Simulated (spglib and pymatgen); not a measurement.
Input:

```cif
data_Fe8Hf2Ti2
_chemical_formula_sum 'Hf2 Ti2 Fe8'
_space_group_name_H-M_alt 'P 1'
_space_group_IT_number 1
_cell_length_a 4.87824
_cell_length_b 4.87824
_cell_length_c 7.90674
_cell_angle_alpha 90.000
_cell_angle_beta 90.000
_cell_angle_gamma 120.000
loop_
_space_group_symop_operation_xyz
  'x, y, z'
loop_
_atom_site_label
_atom_site_type_symbol
_atom_site_fract_x
_atom_site_fract_y
_atom_site_fract_z
_atom_site_occupancy
Hf1 Hf 0.66667 0.33333 0.43163 1
Hf2 Hf 0.33333 0.66667 0.56837 1
Ti1 Ti 0.33333 0.66667 0.94398 1
Ti2 Ti 0.66667 0.33333 0.05602 1
Fe1 Fe 0.00000 0.00000 0.50000 1
Fe2 Fe 0.00000 0.00000 0.00000 1
Fe3 Fe 0.66133 0.83067 0.24473 1
Fe4 Fe 0.33867 0.16933 0.75527 1
Fe5 Fe 0.16933 0.83067 0.24473 1
Fe6 Fe 0.83067 0.16933 0.75527 1
Fe7 Fe 0.16933 0.33867 0.24473 1
Fe8 Fe 0.83067 0.66133 0.75527 1
```

Task: Find the space group, the conventional cell and the occupied Wyckoff positions.

Result: Trigonal, point group -3m, Pearson symbol hP12; the primitive cell holds 12 atoms. Sites, in one of the equivalent choices of origin:

Space group P-3m1 (No. 164); a = 4.8782 Å, b = 4.8782 Å, c = 7.9067 Å, α = 90.00°, β = 90.00°, γ = 120.00°

| atom | site | symmetry | x | y | z |
|---|---|---|---|---|---|
| Hf | 2d | 3m. | 0.6667 | 0.3333 | 0.4316 |
| Ti | 2d | 3m. | 0.6667 | 0.3333 | 0.0560 |
| Fe | 1b | -3m. | 0.0000 | 0.0000 | 0.5000 |
| Fe | 1a | -3m. | 0.0000 | 0.0000 | 0.0000 |
| Fe | 6i | .m. | 0.1693 | 0.3387 | 0.2447 |

Structure: Materials Project mp-1224401, relaxed with DFT. Worked out with spglib and pymatgen to 0.01 Å.
